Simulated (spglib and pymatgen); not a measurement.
## NaNiO2 structure problem

Space group P2₁/m (No. 11); a = 2.8555 Å, b = 10.6542 Å, c = 3.0488 Å, α = 90.00°, β = 117.78°, γ = 90.00°

```csv
atom,site,symmetry,x,y,z
Na,2e,m,0.6918,0.2500,0.3672
Ni,2a,-1,0.0000,0.0000,0.0000
O,4f,1,0.3621,0.0980,0.7220
```

List the strongest reflections for Cu Kα radiation (λ = 1.54184 Å).

Simulated powder pattern, Cu Kα, λ = 1.54184 Å (kinematic, ideal powder, no thermal factors, no anomalous dispersion; the 30 strongest lines at most, above 1 %, up to 2θ = 90°):

```csv
2θ (°),I/Imax (%),hkl
16.64,100,(020)
33.21,12,(001)
33.65,25,(040)
35.54,6.5,(100)
35.61,5.7,(-1 0 1)
37.37,59,(021)
39.48,35,(120)
39.55,38,(-1 2 1)
42.06,15,(031)
43.99,12,(130)
44.05,11,(-1 3 1)
48.00,12,(041)
49.74,20,(140)
49.80,18,(-1 4 1)
60.81,13,(101)
60.95,13,(-1 0 2)
62.63,13,(061)
63.52,4.6,(121)
63.66,4.4,(-1 2 2)
64.10,13,(160)
64.15,14,(-1 6 1)
65.36,11,(-2 0 1)
70.74,5.5,(080)
71.32,5.8,(141)
71.46,5.9,(-1 4 2)
72.26,4.1,(022)
75.56,4.7,(-2 4 1)
77.69,6.0,(220)
77.87,5.5,(-2 2 2)
79.69,5.7,(042)
```

Coordinates from mp-1274483 of the Materials Project (computed, not measured). By spglib and pymatgen, symprec 0.01 Å.
